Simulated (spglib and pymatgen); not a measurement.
Space group P2₁2₁2₁ (No. 19); a = 5.253 Å, b = 9.056 Å, c = 9.913 Å, α = β = γ = 90.00°

```json
[
 {"atom": "Dy", "site": "4a", "symmetry": "1", "x": "0.0205", "y": "0.3959", "z": "0.0377"},
 {"atom": "Dy", "site": "4a", "symmetry": "1", "x": "0.0381", "y": "0.2829", "z": "0.6347"},
 {"atom": "Te", "site": "4a", "symmetry": "1", "x": "0.0394", "y": "0.0048", "z": "0.1482"},
 {"atom": "O", "site": "4a", "symmetry": "1", "x": "0.9160", "y": "0.1543", "z": "0.0282"},
 {"atom": "O", "site": "4a", "symmetry": "1", "x": "0.1676", "y": "0.5516", "z": "0.2014"},
 {"atom": "O", "site": "4a", "symmetry": "1", "x": "0.3125", "y": "0.1407", "z": "0.7619"},
 {"atom": "O", "site": "4a", "symmetry": "1", "x": "0.3183", "y": "0.1401", "z": "0.1790"},
 {"atom": "O", "site": "4a", "symmetry": "1", "x": "0.2308", "y": "0.3858", "z": "0.4301"},
 {"atom": "O", "site": "4a", "symmetry": "1", "x": "0.2556", "y": "0.0854", "z": "0.5059"}
]
```

Problem. Compute the powder pattern for Cu Kα1 radiation (λ = 1.54056 Å).

Solution. Simulated powder pattern, Cu Kα1, λ = 1.54056 Å (kinematic, ideal powder, no thermal factors, no anomalous dispersion; the 30 strongest lines at most, above 1 %, up to 2θ = 90°):

```csv
2θ (°),d (Å),I/Imax (%),hkl
17.88,4.956,12,(002)
24.67,3.605,8.7,(102)
25.96,3.430,51,(120)
26.59,3.349,90,(112)
27.50,3.241,100,(121)
28.74,3.104,34,(013)
30.94,2.888,35,(031)
31.70,2.820,19,(122)
33.50,2.672,58,(113)
34.11,2.627,37,(200)
34.77,2.578,25,(032)
37.60,2.390,8.5,(014)
37.77,2.380,23,(123)
43.93,2.059,9.8,(042)
45.18,2.005,24,(213)
46.71,1.943,32,(231)
49.50,1.840,22,(232)
50.19,1.816,11,(025)
50.69,1.800,10,(134)
51.66,1.768,12,(214)
53.33,1.716,15,(125)
54.33,1.687,32,(151)
54.88,1.671,15,(044)
56.62,1.624,10.0,(312)
56.76,1.621,8.7,(242)
57.84,1.593,8.1,(144)
60.67,1.525,11,(313)
66.22,1.410,12,(244)
66.92,1.397,11,(136)
76.16,1.249,8.6,(351)
```

Coordinates from mp-768313 of the Materials Project (computed, not measured). By spglib and pymatgen, symprec 0.01 Å.
